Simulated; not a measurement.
# How fast states decay through SiI2F2

A new crystal, SiI2F2: structure, gap and complex bands. It is built by putting I for part of the F in the SiF4 structure of space group I-43m, with the volume rescaled by atomic radii. The parent structure comes from the Materials Project.

Program: an electronic-structure code. Level of theory: r2SCAN DFT, plane waves, PAW files, in the first sound run; inputs show where later runs differ. Results are calculated unless marked as measured.

The structure was built from a prototype and need not be the compound's stable phase.

**1. The structure**

The structure is orthorhombic, space group Fmm2 (No. 42). Conventional cell: a = 9.526 Å, b = 9.526 Å, c = 6.736 Å, α = 90.00°, β = 90.00°, γ = 90.00°. Si has 2 F at 2.00 Å and 2 I at 2.00 Å nearest. Nearest to F lie 1 Si at 2.00 Å. Nearest to I lie 1 Si at 2.00 Å. It derives from SiF4. I for part of the F in the SiF4 structure of space group I-43m. Farther neighbours and most contacts between anions are not listed.

**2. Cell and atoms at rest**

The substituted atoms don't fit the parent's cell, so cell and atoms relax together. A small smearing keeps the run stable in case the gap closes on the way.

Contents of input.yaml:

```yaml
crystal:
  lattice:
    - [-3.3679906677, 3.3679906677, 3.3679906677]
    - [3.3679906677, -3.3679906677, 3.3679906677]
    - [3.3679906677, 3.3679906677, -3.3679906677]
  atoms:
    - { symbol: Si, position: [0.0, 0.0, 0.0] }
    - { symbol: F, position: [0.0, 0.65750054, 0.0] }
    - { symbol: I, position: [0.34249946, 0.34249946, 0.34249946] }
    - { symbol: F, position: [0.0, 0.0, 0.65750054] }
    - { symbol: I, position: [0.65750054, 0.0, 0.0] }
kpoints:
  mp_grid: { grid: [4, 4, 4] }
scf:
  occupations: { method: gaussian, width: 0.03 }
hamiltonian:
  xc: r2scan
output:
  forces: true
  stress: true
relax:
  f_tol: 0.02
  max_steps: 60
  cell: {}
```

Run with:

```bash
> dft run input.yaml --threads 2 --pin off --max-ram 4096MiB --backend cpu --events-out ev --progress --plain --runs-dir out
```

Numbers of over 12 decimals in the logs are rounded to 6 here.

The program printed:

```text
Engine: dft, aarch64-unknown-linux-gnu
Pseudopotentials: kind: paw
Pseudopotential: Si, paw, valence charge 4, recommended cutoff 500 eV (meta_gga), Si.paw
Pseudopotential: F, paw, valence charge 7, recommended cutoff 500 eV (meta_gga), F.paw
Pseudopotential: I, paw, valence charge 17, recommended cutoff 500 eV (meta_gga), I.paw
Functional definition: r2SCAN
  parameter k0 = 0.174
  parameter k1 = 0.065
  parameter a1 = 4.9479
  exchange = r2scan_x(k0 = k0, k1 = k1, a1 = a1)
  correlation = r2scan_c
Crystal: 5 atoms, lattice volume = 152.817 Å³
Basis set: ecut = 500 eV, 3925 PW (Γ), exchange–correlation on 180×180×180 points (64 copies of the dense FFT grid, shifted against one another)
Bands: 32, of which v1, the nominal top of the filled ones, is band 26 counted from 1 (25 counted from 0)
Symmetry: 4 space group operations
Space group: Fmm2 (ITA 42), of the structure as read, at distance tolerance 5.3e-5 Å
k-points: 18 of 64 (time reversal used)
Non-local potential: Si, projectors of the file, l = 0: 2, l = 1: 2, l = 2: 2
Non-local potential: F, projectors of the file, l = 0: 2, l = 1: 2, l = 2: 1
Non-local potential: I, projectors of the file, l = 0: 2, l = 1: 2, l = 2: 2, l = 3: 2
PAW form: soft (Blöchl's): semilocal exchange-correlation on the pseudo side does not see the compensation charge
PAW frozen core: Si, regenerated for the run's functional (the file was generated under x = pbe(κ = 0.804, μ = 0.219515), c = pbe(β = 0.066725))
PAW frozen core: F, regenerated for the run's functional (the file was generated under x = pbe(κ = 0.804, μ = 0.219515), c = pbe(β = 0.066725))
PAW frozen core: I, regenerated for the run's functional (the file was generated under x = pbe(κ = 0.804, μ = 0.219515), c = pbe(β = 0.066725))
PAW one-centre angular grid: Si, 302 points (default); XC on 160 Gauss nodes
PAW one-centre angular grid: F, 302 points (default); XC on 160 Gauss nodes
PAW one-centre angular grid: I, 590 points (default); XC on 160 Gauss nodes
Initial density: superposition of atomic densities (neutral atoms: chi_scale 0, normalization atom), corrected by the library's trained network
Initial wavefunctions: pseudopotential atomic-orbital guess
Functional: x = r2scan, c = r2scan; τ floored in thin density (d = 2e-4 eV/Å³)
SCF iter   1: F=—  HF=-17311.280702 eV  |F-HF|=—  |Δ(HF+E_count)|=         —  Δρ=7.53e-3  dr2=9.40e-2  dr2_τ=1.05e-1  ethr=1.77e-3  ⟨swp⟩=9.7  Hψ=3363  notcnv=0  defer=1
preconditioner: auto → Resta (q_TF=auto, 2.280 Å⁻¹)  ε∞=3.0  [insulator: Δε(μ)=3.834 eV  Ē_g=11.160 eV  σ=0.030 eV  W_gap=1.00  n_scr=18 (ndim 8)  ℏωp=15.9 eV  f_vac=0.267  D(μ)=0.00/eV (n_scr^D=0)  ε∞_Penn≈3.0]
SCF iter   2: F=—  HF=-17311.351544 eV  |F-HF|=—  |Δ(HF+E_count)|=   7.08e-2  Δρ=3.72e-3  dr2=8.65e-3  dr2_τ=2.16e-3  ethr=1.81e-4  ⟨swp⟩=3.0  Hψ=1166  notcnv=0  defer=28
SCF iter   3: F=—  HF=-17311.353692 eV  |F-HF|=—  |Δ(HF+E_count)|=   2.15e-3  Δρ=1.48e-3  dr2=3.04e-3  dr2_τ=1.60e-4  ethr=1.66e-5  ⟨swp⟩=2.0  Hψ=916  notcnv=0  defer=10
automatic band count: iteration 3 solves 31 bands in place of 32: the levels show a gap, and the empty bands left out lie too high to hold charge; the band table lists the bands solved (type scf.n_extra_bands for more)
SCF iter   4: F=—  HF=-17311.352215 eV  |F-HF|=—  |Δ(HF+E_count)|=   1.48e-3  Δρ=3.66e-4  dr2=1.48e-4  dr2_τ=1.28e-5  ethr=5.85e-6  ⟨swp⟩=2.0  Hψ=880  notcnv=0  defer=10
SCF iter   5: F=—  HF=-17311.352243 eV  |F-HF|=—  |Δ(HF+E_count)|=   2.78e-5  Δρ=7.75e-5  dr2=1.66e-5  dr2_τ=5.86e-7  ethr=2.85e-7  ⟨swp⟩=2.0  Hψ=839  notcnv=0  defer=10
SCF iter   6: F=—  HF=-17311.352309 eV  |F-HF|=—  |Δ(HF+E_count)|=   6.57e-5  Δρ=2.92e-5  dr2=2.81e-6  dr2_τ=6.62e-8  ethr=3.19e-8  ⟨swp⟩=2.4  Hψ=1020  notcnv=0  defer=10
SCF iter   7: F=—  HF=-17311.352310 eV  |F-HF|=—  |Δ(HF+E_count)|=   1.65e-6  Δρ=9.05e-6  dr2=1.91e-7  dr2_τ=7.12e-9  ethr=5.41e-9  ⟨swp⟩=2.0  Hψ=1016  notcnv=0  defer=10
SCF iter   8: F=-17311.352311 eV  HF=-17311.352311 eV  |F-HF|=1.60e-8  |Δ(HF+E_count)|=   3.11e-7  Δρ=2.82e-6  dr2=1.45e-8  dr2_τ=4.79e-10  ethr=1.92e-10  ⟨swp⟩=5.6  Hψ=2079  notcnv=0
SCF 1 converged in 8 iterations: F = -17311.352311 eV  dr2 = 1.45e-8
  greatest PAW one-centre occupation: 0.999 electrons in one spin orbital (limit 2), on the I atom at site 4 (counted from 0), in its partial waves of l = 2
relax step   1: F+E_penalty+E_count = -17311.35231054 eV  Δ(F+E_penalty+E_count) = +0.000e0 eV  max|allowed force component| = 1.596e1 eV/Å  Δτ_max = 0.0000 Å  P = +12.195 GPa  Ω = 152.817 Å³  (8 SCF iters, dr2 threshold 1.00e-7 eV, accepted)
Crystal: 5 atoms, lattice volume = 156.393 Å³
Basis set: ecut = 500 eV, 3989 PW (Γ), exchange–correlation on 180×180×180 points (64 copies of the dense FFT grid, shifted against one another)
Initial density: handed on by an earlier stage of this run
Initial wavefunctions: those handed on with the density
iter 1 solved again at ethr=2.97e-3 eV; its pass at ethr=3.10e-3 eV (dr2=1.54e0 eV) is discarded
SCF iter   1: F=—  HF=-17315.838505 eV  |F-HF|=—  |Δ(HF+E_count)|=         —  Δρ=2.20e-2  dr2=1.53e0  dr2_τ=1.04e0  ethr=2.97e-3  ⟨swp⟩=1.0  Hψ=3467  notcnv=0
automatic band count: iteration 1 solves 30 bands in place of 32: the levels show a gap, and the empty bands left out lie too high to hold charge; the band table lists the bands solved (type scf.n_extra_bands for more)
preconditioner: auto → Resta (q_TF=auto, 2.271 Å⁻¹)  ε∞=3.5  [insulator: Δε(μ)=3.184 eV  Ē_g=9.891 eV  σ=0.030 eV  W_gap=1.00  n_scr=30 (ndim 8)  ℏωp=15.7 eV  f_vac=0.272  D(μ)=0.00/eV (n_scr^D=0)  ε∞_Penn≈3.5]
SCF iter   2: F=—  HF=-17315.852619 eV  |F-HF|=—  |Δ(HF+E_count)|=   1.41e-2  Δρ=9.09e-3  dr2=1.65e-1  dr2_τ=4.72e-3  ethr=2.95e-3  ⟨swp⟩=3.7  Hψ=1106  notcnv=0
SCF iter   3: F=—  HF=-17315.818528 eV  |F-HF|=—  |Δ(HF+E_count)|=   3.41e-2  Δρ=2.87e-3  dr2=1.31e-2  dr2_τ=5.03e-4  ethr=3.17e-4  ⟨swp⟩=3.6  Hψ=1055  notcnv=0
SCF iter   4: F=—  HF=-17315.820877 eV  |F-HF|=—  |Δ(HF+E_count)|=   2.35e-3  Δρ=7.96e-4  dr2=1.79e-3  dr2_τ=4.71e-5  ethr=2.51e-5  ⟨swp⟩=2.1  Hψ=934  notcnv=0
SCF iter   5: F=—  HF=-17315.821681 eV  |F-HF|=—  |Δ(HF+E_count)|=   8.04e-4  Δρ=7.02e-4  dr2=5.66e-4  dr2_τ=4.20e-5  ethr=3.44e-6  ⟨swp⟩=2.0  Hψ=860  notcnv=0
SCF iter   6: F=—  HF=-17315.821691 eV  |F-HF|=—  |Δ(HF+E_count)|=   9.97e-6  Δρ=2.14e-4  dr2=5.19e-5  dr2_τ=3.65e-6  ethr=1.09e-6  ⟨swp⟩=2.0  Hψ=772  notcnv=0
SCF iter   7: F=—  HF=-17315.821794 eV  |F-HF|=—  |Δ(HF+E_count)|=   1.02e-4  Δρ=3.70e-5  dr2=2.71e-6  dr2_τ=7.04e-8  ethr=9.98e-8  ⟨swp⟩=2.0  Hψ=757  notcnv=0
[...]
relax step  30: F+E_penalty+E_count = -17318.09312405 eV  Δ(F+E_penalty+E_count) = -5.564e-5 eV  max|allowed force component| = 2.789e-2 eV/Å  Δτ_max = 0.0047 Å  P = -0.012 GPa  Ω = 165.465 Å³  energy of the carried Pulay correction = +5.399e-3 eV  (6 SCF iters, dr2 threshold 3.12e-8 eV, accepted)
relax step  31: F+E_penalty+E_count = -17318.09309580 eV  Δ(F+E_penalty+E_count) = +2.824e-5 eV  max|allowed force component| = 1.417e-2 eV/Å  Δτ_max = 0.0010 Å  P = -0.007 GPa  Ω = 165.657 Å³  energy of the carried Pulay correction = +5.347e-3 eV  (5 SCF iters, dr2 threshold 4.86e-8 eV, accepted)
relax step  32: F+E_penalty+E_count = -17318.11478656 eV  Δ(F+E_penalty+E_count) = -2.169e-2 eV  max|allowed force component| = 1.611e-2 eV/Å  Δτ_max = 0.0000 Å  P = +0.222 GPa  Ω = 165.657 Å³  stress off target by 6.41e-1 GPa  SCF on the basis re-selected at this cell (its energy is not comparable with the rows above)  (8 SCF iters)
relax step  33: F+E_penalty+E_count = -17318.13077367 eV  Δ(F+E_penalty+E_count) = -1.599e-2 eV  max|allowed force component| = 4.228e-2 eV/Å  Δτ_max = 0.0325 Å  P = +0.077 GPa  Ω = 171.243 Å³  energy of the carried Pulay correction = -1.236e-3 eV  (7 SCF iters, dr2 threshold 5.00e-7 eV, accepted)
relax step  34: F+E_penalty+E_count = -17318.14544611 eV  Δ(F+E_penalty+E_count) = -1.467e-2 eV  max|allowed force component| = 9.672e-2 eV/Å  Δτ_max = 0.0920 Å  P = +0.254 GPa  Ω = 166.571 Å³  energy of the carried Pulay correction = -5.320e-5 eV  (7 SCF iters, dr2 threshold 1.51e-7 eV, accepted)
relax step  35: F+E_penalty+E_count = -17318.13768305 eV  Δ(F+E_penalty+E_count) = +7.763e-3 eV  max|allowed force component| = 5.665e-1 eV/Å  Δτ_max = 0.0295 Å  P = -0.730 GPa  Ω = 167.626 Å³  energy of the carried Pulay correction = -1.945e-4 eV  (6 SCF iters, dr2 threshold 5.00e-7 eV, rejected (line search))
relax step  36: F+E_penalty+E_count = -17318.14787316 eV  Δ(F+E_penalty+E_count) = -2.427e-3 eV  max|allowed force component| = 2.071e-2 eV/Å  Δτ_max = 0.0118 Å  P = -0.018 GPa  Ω = 166.325 Å³  energy of the carried Pulay correction = +6.024e-5 eV  (10 SCF iters, accepted)
relax step  37: F+E_penalty+E_count = -17318.14831722 eV  Δ(F+E_penalty+E_count) = -4.441e-4 eV  max|allowed force component| = 1.710e-2 eV/Å  Δτ_max = 0.0061 Å  P = -0.020 GPa  Ω = 166.133 Å³  energy of the carried Pulay correction = +1.392e-4 eV  (6 SCF iters, dr2 threshold 3.62e-8 eV, accepted)
relax step  38: F+E_penalty+E_count = -17318.14847531 eV  Δ(F+E_penalty+E_count) = -1.581e-4 eV  max|allowed force component| = 3.940e-3 eV/Å  Δτ_max = 0.0041 Å  P = +0.001 GPa  Ω = 166.075 Å³  energy of the carried Pulay correction = +1.679e-4 eV  (6 SCF iters, dr2 threshold 1.66e-8 eV, accepted)
Basis set: ecut = 500 eV, 4233 PW (Γ), exchange–correlation on 240×160×160 points (64 copies of the dense FFT grid, shifted against one another)
iter 1 solved again at ethr=1.06e-6 eV; its pass at ethr=3.10e-3 eV (dr2=5.52e-4 eV) is discarded
SCF iter   1: F=—  HF=-17318.144016 eV  |F-HF|=—  |Δ(HF+E_count)|=         —  Δρ=2.86e-4  dr2=9.46e-6  dr2_τ=3.80e-5  ethr=1.06e-6  ⟨swp⟩=3.4  Hψ=4722  notcnv=0
preconditioner: auto → Resta (q_TF=auto, 2.248 Å⁻¹)  ε∞=2.7  [insulator: Δε(μ)=4.388 eV  Ē_g=11.608 eV  σ=0.030 eV  W_gap=1.00  n_scr=30 (ndim 8)  ℏωp=15.2 eV  f_vac=0.261  D(μ)=0.00/eV (n_scr^D=0)  ε∞_Penn≈2.7]
SCF iter   2: F=—  HF=-17318.147806 eV  |F-HF|=—  |Δ(HF+E_count)|=   3.79e-3  Δρ=1.45e-4  dr2=2.29e-6  dr2_τ=1.52e-5  ethr=1.82e-8  ⟨swp⟩=3.0  Hψ=1033  notcnv=0
SCF iter   3: F=—  HF=-17318.147940 eV  |F-HF|=—  |Δ(HF+E_count)|=   1.35e-4  Δρ=3.95e-5  dr2=1.96e-7  dr2_τ=1.13e-6  ethr=4.40e-9  ⟨swp⟩=2.1  Hψ=935  notcnv=0
SCF iter   4: F=—  HF=-17318.147938 eV  |F-HF|=—  |Δ(HF+E_count)|=   2.61e-6  Δρ=3.89e-6  dr2=1.32e-8  dr2_τ=4.71e-9  ethr=3.77e-10  ⟨swp⟩=2.1  Hψ=865  notcnv=0
SCF iter   5: F=—  HF=-17318.147938 eV  |F-HF|=—  |Δ(HF+E_count)|=   1.66e-8  Δρ=1.50e-6  dr2=3.24e-9  dr2_τ=2.81e-10  ethr=2.53e-11  ⟨swp⟩=2.0  Hψ=864  notcnv=0
SCF iter   6: F=—  HF=-17318.147938 eV  |F-HF|=—  |Δ(HF+E_count)|=   2.19e-9  Δρ=5.63e-7  dr2=7.34e-10  dr2_τ=2.81e-11  ethr=6.23e-12  ⟨swp⟩=2.0  Hψ=858  notcnv=0
SCF iter   7: F=—  HF=-17318.147938 eV  |F-HF|=—  |Δ(HF+E_count)|=  6.62e-10  Δρ=1.58e-7  dr2=1.39e-10  dr2_τ=2.65e-12  ethr=1.41e-12  ⟨swp⟩=2.0  Hψ=804  notcnv=0
SCF iter   8: F=-17318.147938 eV  HF=-17318.147938 eV  |F-HF|=3.64e-12  |Δ(HF+E_count)|=  1.13e-10  Δρ=6.95e-8  dr2=2.01e-11  dr2_τ=3.53e-13  ethr=1.00e-12  ⟨swp⟩=6.0  Hψ=1998  notcnv=0
SCF 39 converged in 8 iterations: F = -17318.147938 eV  dr2 = 2.01e-11
relax step  39: F+E_penalty+E_count = -17318.14793776 eV  Δ(F+E_penalty+E_count) = +5.376e-4 eV  max|allowed force component| = 2.912e-3 eV/Å  Δτ_max = 0.0000 Å  P = +0.005 GPa  Ω = 166.075 Å³  stress off target by 1.73e-2 GPa  SCF on the basis re-selected at this cell (its energy is not comparable with the rows above)  (8 SCF iters)
basis re-selected at this cell: Δ(F+E_penalty+E_count) = +5.376e-4 eV, ΔP = +0.004 GPa vs the last step (what re-selecting the basis moved, of the pressure what is left beyond the Pulay correction that the steps carried, after the strain that the cell walked since its last selection, with what the two solves' SCF thresholds leave and, on support functions, any second-order correction that the steps lacked; it is no measure of the basis error at this ecutwfc). The dense FFT grid was sized anew with the basis: this SCF ran on 60×40×40 points, the steps before it on 54×40×40, so part of this shift can come from that change (see relax.cell in the input reference). [rest of the remark cut]
SCF converged after 8 iterations
Free energy (F): -17318.147938 eV
Harris-Foulkes:  -17318.147938 eV  (|F-HF|=3.64e-12)
Internal energy: -17318.147938 eV  (E = F + TS)
E sigma→0 (E₀):  -17318.147938 eV
Fermi energy:    2.908093 eV
--- Per-component energies (eV) ---
  E_band       = -1076.495189
  E_kinetic    = 836.473632
  E_local      = -6466.954908  (includes V_loc(G=0)·N_el)
  E_nonlocal   = -13.217206
  E_hartree    = 3044.201882
  E_xc         = -450.404174
  E_vxc        = -561.216083  (∫ρ·V_xc dr)
  E_paw        = -10603.197650  (= ΣΔE_a)
  E_vpaw       = -996.797020  (= ΣTr[D̂ρ^β])
  E_aug_tail   = 0.001953  (compensation charges beyond the density's cutoff)
  E_vtau       = 36.810356  (kinetic-family band-sum trace: ∫τ·v_τ [+ j·A + Jᵃ·Aᵃ] dr)
  E_ewald      = -3665.058357
  E_core_change = 0.006890  (= ΣΔE_core)
  E_smearing   = -0.000000  (= −TS)
  E_closure    = 0.000000  (closes the sum)
  Σ components = -17318.147938   (vs F -17318.147938, Δ=0.00e0)
--- Forces (eV/Å), atoms counted from 1 ---
  atom   1  Si     0.00291194     0.00000000    -0.00000000
  atom   2  F     -0.00090942    -0.00151405     0.00151405
  atom   3  I     -0.00054675    -0.00049307    -0.00049307
  atom   4  F     -0.00090942     0.00151405    -0.00151405
  atom   5  I     -0.00054675     0.00049307     0.00049307
  max |Σ_I F_I| component: 4.01e-7 eV/Å
--- Stress (GPa, compression-positive) ---
        0.012130       0.000000      -0.000000
        0.000000       0.002021       0.015310
       -0.000000       0.015310       0.002021
  P = ⅓ Tr σ = 0.0054 GPa (0.054 kbar)
--- Relaxed structure (36 steps of the walk, 34 accepted, 3 SCFs on fresh bases) ---
  F+E_penalty+E_count = -17318.14793776 eV   max|allowed force component| = 2.912e-3 eV/Å   (the final SCF, on the basis selected at the relaxed cell)
  cell:  # Å, volume = 166.0747 Å³
    - [-2.618019, 5.168049, 5.168049]
    - [2.618019, -3.068627, 3.068627]
    - [2.618019, 3.068627, -3.068627]
  atoms:
    - { symbol: Si, position: [-1.8027164457866687e-19, -0.025791, -0.025791] }
    - { symbol: F, position: [0.0, 0.647676, -0.061458] }
    - { symbol: I, position: [0.279195, 0.359384, 0.359384] }
    - { symbol: F, position: [0.0, -0.061458, 0.647676] }
    - { symbol: I, position: [0.720805, 0.080189, 0.080189] }
```

Elapsed: 5.4 min, on 2 threads of Arm Neoverse V2, shared host; peak memory 0.89 GiB; 11 min of CPU time.

The steps of the relaxation (22 of 39):

```
step  energy less that of the first step (eV)  largest force component (eV/Å)  pressure (GPa)  volume (Å³)
   1                                   0.0000                         15.9551           12.20       152.82
   3                                  -5.2199                          3.3551           -2.55       168.98
   5                                  -6.5160                          1.3595            1.64       177.41
   6                                  -6.6346                          0.7906            0.86       187.65
   8                                  -6.6605                          0.0700           -0.15       186.85
  10                                  -6.6665                          0.0471            0.05       184.32
  12                                  -6.6680                          0.0144            0.03       183.23
  14                                  -6.6960                          0.0233            0.18       185.62
  15                                  -6.7040                          0.0408            0.13       192.42
  17                                  -6.7103                          0.0691            0.04       197.54
  19                                  -6.7128                          0.0946           -0.09       195.12
  21                                  -6.7191                          0.0692            0.22       186.03
  23                                  -6.7261                          0.0458            0.24       177.63
  25                                  -6.7367                          0.0615           -0.01       171.71
  26                                  -6.7337                          0.4425            0.47       167.27
  28                                  -6.7402                          0.0244            0.02       166.90
  30                                  -6.7408                          0.0279           -0.01       165.46
 32*                                  -6.7625                          0.0161            0.22       165.66
  34                                  -6.7931                          0.0967            0.25       166.57
  35                                  -6.7854                          0.5665           -0.73       167.63
  37                                  -6.7960                          0.0171           -0.02       166.13
 39*                                  -6.7956                          0.0029            0.01       166.07
```

Relaxation steps marked * repeat the geometry before them on a plane-wave basis chosen anew for their cell, so energy and pressure can jump there. Other such steps can lie between the rows shown. Relaxation steps 26, 35 were tried and not accepted.

Forces are held to the 4 operations that the run works with; a distortion that breaks them can't arise in this run.

```
     cell as run  before   after   change
           a (Å)   5.834   7.763  +33.1 %
           b (Å)   5.834   5.068  -13.1 %
           c (Å)   5.834   5.068  -13.1 %
           α (°)  109.47  117.80   +7.6 %
           β (°)  109.47  100.03   -8.6 %
           γ (°)  109.47  100.03   -8.6 %
volume (Å³/atom)   30.56   33.21   +8.7 %
```

The atoms that moved most (Å, as changes of fractional coordinates times the final cell):

```
atom      dx      dy      dz  length
  I3   0.254  -0.327  -0.327   0.528
  I5   0.254   0.327   0.327   0.528
  F4  -0.187   0.158  -0.158   0.292
  F2  -0.187  -0.158   0.158   0.292
 Si1  -0.135   0.000   0.000   0.135
```

Final coordinates:

```xyz
5
Lattice="-2.6180 5.1680 5.1680 2.6180 -3.0686 3.0686 2.6180 3.0686 -3.0686" Properties=species:S:1:pos:R:3 pbc="T T T"
Si   -0.1350    0.0000    0.0000
F     1.5347   -2.1761    2.1761
I     1.1508    1.4429    1.4429
F     1.5347    2.1761   -2.1761
I    -1.4672    3.7252    3.7252
```

Numbers from this step:

- free energy: -17318.1479 eV
- Fermi energy: 2.908 eV
- pressure: 0.005391 GPa

The largest force component on a free atom ends at 0.0029 eV/Å.

(Part 1 of 3 ends here.)

[Logs are printed without paths, hosts, clocks, repeated set-up lines and the standing remarks that a program may print on its own settings, such as how far it seeks lower states.]

[Hosts, paths, dates, database ids (printed as entryN), source tags and the programs' standing remarks are cut or masked in the printed files.]

[New means built here by substitution; the compound itself may be known and measured.]
